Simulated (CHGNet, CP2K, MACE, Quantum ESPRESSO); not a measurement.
# Bulk modulus two ways: Ba2CdP4H6O16 (P2_1/c) (58 atoms), QE, PBE

The cell holds 58 atoms (4 Ba, 2 Cd, 12 H, 8 P and 32 O). Recipe: Ba2CdP4H6O16, space group P2_1/c, structure from the Crystallography Open Database, 1 x 1 x 1 conventional cells; every coordinate displaced by a Gaussian of 0.03 Å; bonds to H set to neutron lengths (C-H 1.089, N-H 1.015, O-H 0.983, B-H 1.19 Å) where the listed ones are shorter. Then the atoms were relaxed with MACE MP-0b3 medium in the fixed cell.

Calculated with Quantum ESPRESSO 7.5: PBE; plane waves, SSSP efficiency, 60/480 Ry; k-points 2×1×1. The cell is scaled evenly by ±3 % in volume, and MACE MP-0b3 medium relaxes the atoms at each volume before the single point.

```
volume (Å³/atom)  energy less the middle row's (meV/atom)  pressure (GPa)
          11.146                                    9.583           6.166
          11.490                                    0.000           3.634
          11.835                                   -4.810           1.621
```

Task: Find the bulk modulus at the middle volume from the pressures and from the energies, and check the printed pressure against the slope of the energy (1 meV/Å³ = 0.16022 GPa).

**Working.**

The step is h = 0.3447 Å³. From pressures: B = −V dP/dV = 11.490 × (6.166 − (1.621)) / (2 × 0.3447) = 75.7 GPa.

From energies: B = V d²E/dV² = 11.490 × (9.583 + (-4.810)) / 0.3447² = 461.6 meV/Å³ = 74.0 GPa.

Slope: P = −dE/dV = −(-4.810 − (9.583)) / (2 × 0.3447) = 20.9 meV/Å³ = 3.34 GPa, against 3.63 GPa printed.

The two moduli agree within 2 %.

A central difference over ±3 % overstates P by about B(1 + B′)(0.03)²/6, some 0.06 GPa for B′ = 4, which is small against the gap found. The atoms follow MACE MP-0b3 medium, so this level's forces do work along the path, which enters the energies but not the printed pressures.

Limits: three points, a static cell at zero temperature, the cell shape held; the modulus is that at 3.6 GPa, not at zero pressure.

Measured cost of this study's runs, whether or not they are used above (Ba2CdP4H6O16, 58 atoms), on shared hosts:

| program | run | level | k-mesh | basis | hardware | runs | wall time |
| --- | --- | --- | --- | --- | --- | --- | --- |
| Quantum ESPRESSO's pw.x | SCF | PBE | 2×1×1 | – | 2 MPI ranks of Arm Neoverse V1 | 3 | 11 to 13 min each |

[Logs are printed without paths, hosts, clocks, repeated set-up lines and the standing remarks that a program may print on its own settings, such as how far it seeks lower states.]

[Hosts, paths, dates, database ids (printed as entryN), source tags and the programs' standing remarks are cut or masked in the printed files.]
